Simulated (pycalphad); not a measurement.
Computed with pycalphad from the COST 507 light-alloy database (1999), at 1 atm. The database dates from 1999; later assessments differ in places, in temperatures and in the compounds included. Amounts are mole fractions of atoms.

### Question
Compare equilibrium and Scheil-Gulliver solidification of Zn-39.75Al (at.%).

### Answer
Both start at the liquidus, 489 °C. In full equilibrium the last liquid goes at 403 °C (range 86 K), and at 402 °C the alloy holds FCC_A1. With no diffusion in the solid (Scheil-Gulliver, steps of 2 K) the liquid lasts to an invariant point at 381 °C (range 108 K), where the last 0.39 of it freezes; the solid then holds FCC_A1 0.72, HCP_ZN 0.28.

```
last step ahead of the change, T (°C)  liquid left there  liquid composition there (at.%)  solids forming below it
-------------------------------------  -----------------  -------------------------------  -----------------------
489                                                 1.00                          39.8 Al                   FCC_A1
381                                                 0.39                          11.7 Al          FCC_A1 + HCP_ZN
```
Solids once formed stay as they are in this model, so peritectic reactions do not proceed; the changes are located to one step.

FCC_A1 is fcc; HCP_ZN is hcp (Zn).
